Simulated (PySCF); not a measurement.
Gas-phase reaction: 2 SiCl₃F + 4 ClF = 2 SiF₃ + 5 Cl₂

Method: PySCF energies plus ideal-gas RRHO corrections (1 bar). † marks an energy on the PBE0/def2-TZVP geometry and frequencies; other levels use their own. CCSD(T) freezes the core. 6-31G* has spherical d functions here. Open shells (unrestricted): SiF₃ (multiplicity 2); the rest are closed-shell singlets. CCSD(T) isn't extrapolated to the basis-set limit; its ΔH°(298 K) is 108.0 kJ in def2-SVP and 32.6 kJ in def2-TZVPP. The harmonic model lacks anharmonicity and excited electronic states, which grow with temperature; levels with a mode under 35 cm⁻¹ are left out.

ΔH° and ΔS° at 298 K: CCSD(T)/def2-TZVPP† 33 kJ, 146 J/K; HF/6-31G* 0 kJ, 151 J/K; HF/def2-TZVP† -93 kJ, 146 J/K.

Problem. With the heat capacities included, give log10 K (1 bar) at 500, 600, 800, 1200, 2000 K from CCSD(T)/def2-TZVPP†, HF/6-31G*, HF/def2-TZVP†.

Solution. 
```
T (K)  CCSD(T)/def2-TZVPP†  HF/6-31G*  HF/def2-TZVP†
-----  -------------------  ---------  -------------
500                    4.1        7.8           17.3
600                    4.7        7.8           15.6
800                    5.3        7.7           13.5
1200                   5.8        7.5           11.2
2000                   6.1        7.2            9.4
```
